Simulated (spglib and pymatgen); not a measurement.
```cif
data_B12Li4
_chemical_formula_sum 'Li4 B12'
_space_group_name_H-M_alt 'P4/mbm'
_space_group_IT_number 127
_space_group_name_Hall '-P 4 2ab'
_cell_length_a 5.95595
_cell_length_b 5.95595
_cell_length_c 4.14106
_cell_angle_alpha 90.000
_cell_angle_beta 90.000
_cell_angle_gamma 90.000
loop_
_atom_site_label
_atom_site_type_symbol
_atom_site_symmetry_multiplicity
_atom_site_Wyckoff_symbol
_atom_site_fract_x
_atom_site_fract_y
_atom_site_fract_z
_atom_site_occupancy
Li1 Li 4 h 0.32056 0.17944 0.50000 1
B1 B 4 e 0.00000 0.00000 0.29393 1
B2 B 8 i 0.13201 0.16469 0.00000 1
```

Q: Do the factor-group analysis of the Γ-point phonons.

A: Point group 4/mmm, 16 atoms in the primitive cell, 48 modes. Γ = 4A1g + 4A2g + 3B1g + 3B2g + 5Eg + 2A1u + 3A2u + 2B1u + B2u + 8Eu. Acoustic: A2u + Eu. IR active: 2A2u + 7Eu. Raman active: 4A1g + 3B1g + 3B2g + 5Eg. Silent: 4A2g + 2A1u + 2B1u + B2u. (Labels as in phonopy's character tables, standard setting.)

Structure: Materials Project mp-1222413, relaxed with DFT. (spglib and pymatgen; tolerance 0.01 Å.)
